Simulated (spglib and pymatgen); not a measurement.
Space group Pnma (No. 62); a = 7.342 Å, b = 14.373 Å, c = 7.600 Å, α = β = γ = 90.00°

```
atom  site  symmetry       x       y       z
----  ----  --------  ------  ------  ------
Er      8d         1  0.0288  0.5990  0.1824
Er      8d         1  0.3174  0.1233  0.1796
Er      4c       .m.  0.1478  0.2500  0.5107
Si      8d         1  0.1470  0.0399  0.4715
Si      4c       .m.  0.2334  0.7500  0.3705
Si      4c       .m.  0.0195  0.2500  0.1049
```

### Question
Compute the powder pattern for neutron radiation (λ = 1.5401 Å).

### Answer
Simulated powder pattern, neutron, λ = 1.5401 Å (kinematic, ideal powder, no thermal factors, coherent scattering alone; the 30 strongest lines at most, above 1 %, up to 2θ = 90°):

```json
[
 {"2θ (°)": "27.66", "d (Å)": "3.222", "I/Imax (%)": "17", "hkl": "(211)"},
 {"2θ (°)": "30.65", "d (Å)": "2.914", "I/Imax (%)": "23", "hkl": "(230)"},
 {"2θ (°)": "32.41", "d (Å)": "2.759", "I/Imax (%)": "70", "hkl": "(132)"},
 {"2θ (°)": "32.88", "d (Å)": "2.721", "I/Imax (%)": "100", "hkl": "(231)"},
 {"2θ (°)": "34.31", "d (Å)": "2.611", "I/Imax (%)": "68", "hkl": "(042)"},
 {"2θ (°)": "34.50", "d (Å)": "2.597", "I/Imax (%)": "40", "hkl": "(212)"},
 {"2θ (°)": "35.52", "d (Å)": "2.525", "I/Imax (%)": "24", "hkl": "(151)"},
 {"2θ (°)": "36.48", "d (Å)": "2.460", "I/Imax (%)": "36", "hkl": "(142)"},
 {"2θ (°)": "37.50", "d (Å)": "2.395", "I/Imax (%)": "27", "hkl": "(060)"},
 {"2θ (°)": "37.51", "d (Å)": "2.395", "I/Imax (%)": "21", "hkl": "(103)"},
 {"2θ (°)": "38.05", "d (Å)": "2.362", "I/Imax (%)": "43", "hkl": "(113)"},
 {"2θ (°)": "38.61", "d (Å)": "2.330", "I/Imax (%)": "55", "hkl": "(301)"},
 {"2θ (°)": "39.78", "d (Å)": "2.263", "I/Imax (%)": "29", "hkl": "(250)"},
 {"2θ (°)": "49.93", "d (Å)": "1.825", "I/Imax (%)": "18", "hkl": "(114)"},
 {"2θ (°)": "50.76", "d (Å)": "1.797", "I/Imax (%)": "19", "hkl": "(080)"},
 {"2θ (°)": "51.14", "d (Å)": "1.784", "I/Imax (%)": "19", "hkl": "(401)"},
 {"2θ (°)": "54.09", "d (Å)": "1.694", "I/Imax (%)": "20", "hkl": "(163)"},
 {"2θ (°)": "54.91", "d (Å)": "1.670", "I/Imax (%)": "16", "hkl": "(361)"},
 {"2θ (°)": "56.11", "d (Å)": "1.637", "I/Imax (%)": "16", "hkl": "(144)"},
 {"2θ (°)": "57.61", "d (Å)": "1.598", "I/Imax (%)": "27", "hkl": "(441)"},
 {"2θ (°)": "58.31", "d (Å)": "1.581", "I/Imax (%)": "62", "hkl": "(343)"},
 {"2θ (°)": "68.40", "d (Å)": "1.370", "I/Imax (%)": "30", "hkl": "(174)"},
 {"2θ (°)": "70.84", "d (Å)": "1.329", "I/Imax (%)": "26", "hkl": "(193)"},
 {"2θ (°)": "71.27", "d (Å)": "1.322", "I/Imax (%)": "18", "hkl": "(155)"},
 {"2θ (°)": "71.57", "d (Å)": "1.317", "I/Imax (%)": "16", "hkl": "(532)"},
 {"2θ (°)": "73.22", "d (Å)": "1.291", "I/Imax (%)": "19", "hkl": "(305)"},
 {"2θ (°)": "73.39", "d (Å)": "1.289", "I/Imax (%)": "20", "hkl": "(551)"},
 {"2θ (°)": "78.65", "d (Å)": "1.215", "I/Imax (%)": "25", "hkl": "(2 11 1)+(345)"},
 {"2θ (°)": "87.53", "d (Å)": "1.113", "I/Imax (%)": "20", "hkl": "(3 10 3)"},
 {"2θ (°)": "88.05", "d (Å)": "1.108", "I/Imax (%)": "16", "hkl": "(642)"}
]
```

Coordinates from mp-568446 of the Materials Project (computed, not measured). (spglib and pymatgen; tolerance 0.01 Å.)
